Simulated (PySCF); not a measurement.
Gas-phase reaction: SnF4 + Br2 → SnBr2 + 2 F2

Energies from PySCF, thermal terms from the rigid-rotor harmonic-oscillator model, ideal gas at 1 bar. † marks an energy on the PBE0/def2-TZVP geometry and frequencies; other levels use their own. CCSD(T) freezes the core. All species are closed-shell singlets. B3LYP is the form with VWN-RPA correlation. Sn: scalar-relativistic def2 core potential, no spin-orbit coupling. Br: all electrons, no relativistic terms. CCSD(T) isn't extrapolated to the basis-set limit; its ΔH°(298 K) is 851.4 kJ in def2-SVP and 904.5 kJ in def2-TZVPP. The harmonic model lacks anharmonicity and excited electronic states, which grow with temperature; levels with a mode under 35 cm⁻¹ are left out. Soft modes under 120 cm⁻¹ make the harmonic entropy rough for SnBr2.

ΔH° and ΔS° at 298 K: B3LYP/def2-TZVP† 875 kJ, 163 J/K; CCSD(T)/def2-SVP† 851 kJ, 163 J/K; PBE0/def2-QZVP† 906 kJ, 163 J/K; PBE0/def2-TZVP 885 kJ, 163 J/K; LDA/def2-TZVP† 885 kJ, 163 J/K.

With the heat capacities included, give log10 K (1 bar) at 500, 600, 800, 1400, 2500 K from B3LYP/def2-TZVP†, CCSD(T)/def2-SVP†, PBE0/def2-QZVP†, PBE0/def2-TZVP, LDA/def2-TZVP†.


```json
[
 {"T (K)": "500", "B3LYP/def2-TZVP†": "-82.9", "CCSD(T)/def2-SVP†": "-80.5", "PBE0/def2-QZVP†": "-86.1", "PBE0/def2-TZVP": "-84.0", "LDA/def2-TZVP†": "-84.0"},
 {"T (K)": "600", "B3LYP/def2-TZVP†": "-67.7", "CCSD(T)/def2-SVP†": "-65.7", "PBE0/def2-QZVP†": "-70.4", "PBE0/def2-TZVP": "-68.6", "LDA/def2-TZVP†": "-68.6"},
 {"T (K)": "800", "B3LYP/def2-TZVP†": "-48.8", "CCSD(T)/def2-SVP†": "-47.2", "PBE0/def2-QZVP†": "-50.8", "PBE0/def2-TZVP": "-49.5", "LDA/def2-TZVP†": "-49.4"},
 {"T (K)": "1400", "B3LYP/def2-TZVP†": "-24.5", "CCSD(T)/def2-SVP†": "-23.7", "PBE0/def2-QZVP†": "-25.7", "PBE0/def2-TZVP": "-24.9", "LDA/def2-TZVP†": "-24.9"},
 {"T (K)": "2500", "B3LYP/def2-TZVP†": "-10.5", "CCSD(T)/def2-SVP†": "-10.0", "PBE0/def2-QZVP†": "-11.1", "PBE0/def2-TZVP": "-10.7", "LDA/def2-TZVP†": "-10.7"}
]
```
